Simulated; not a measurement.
Input:

Input for the program:
```yaml
crystal:
  periodic: [false, false, false]
  atoms:
    - {symbol: Pb, position_ang: [0.01867915, -0.00786748, 0.25330356]}
    - {symbol: F, position_ang: [0.74587560, 1.44027966, -1.17159474]}
    - {symbol: F, position_ang: [-0.91606341, -1.36859816, -1.13628212]}
basis:
  gaussian:
    orbitals: def2-SVP
hamiltonian:
  xc: {name: PBE0}
total_charge: -1
magnetization: {spin_polarized: true, initial_magnetization: 1}
```

**Question.** Predict the final energy.

**Answer.** -392.28794 Eh (PBE0/def2-SVP). The basis has 54 functions.
